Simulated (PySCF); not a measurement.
Gas-phase reaction: 3 Si2H6 + 2 C3H6 (propylene) + 3 C4H10 (n-butane) → 6 (CH3)3SiH

Method: PySCF energies plus ideal-gas RRHO corrections (1 bar). S°(298 K) at PBE0/def2-TZVP differs from the NASA 1993 table for C4H10 (n-butane) (-9 J/mol/K); whether the harmonic model or the table's entry is off was not settled. † marks an energy on the PBE0/def2-TZVP geometry and frequencies; other levels use their own. MP2 and CCSD(T) freeze the core. 6-31G* has spherical d functions here. All species are closed-shell singlets. B3LYP is the form with VWN-RPA correlation. MP2 isn't extrapolated to the basis-set limit; its ΔH°(298 K) is -671.3 kJ in def2-SVP and -830.4 kJ in def2-TZVPP. CCSD(T) isn't extrapolated to the basis-set limit. The harmonic model lacks anharmonicity and excited electronic states, which grow with temperature; levels with a mode under 35 cm⁻¹ are left out. Internal rotation in Si2H6, C3H6 (propylene), C4H10 (n-butane), (CH3)3SiH is treated as a harmonic vibration of one conformer, which makes the entropy rough.

```tsv
level	ΔE electronic, kJ	ΔH°(298 K), kJ	ΔS°(298 K), J/K	ΔG°(1400 K), kJ
B3LYP/def2-TZVP†	-743	-709	-264	-401
BLYP/def2-TZVP†	-704	-670	-264	-362
CCSD(T)/def2-SVP†	-622	-588	-264	-280
HF/6-31G*	-646	-618	-261	-316
MP2/def2-TZVPP†	-864	-830	-264	-522
PBE/def2-TZVP†	-763	-730	-264	-422
PBE0/def2-SVP†	-721	-687	-264	-379
r2SCAN/def2-TZVP†	-842	-808	-264	-500
```
ΔH° is lowest at MP2/def2-TZVPP† and highest at CCSD(T)/def2-SVP†. No reference value is set beside these.
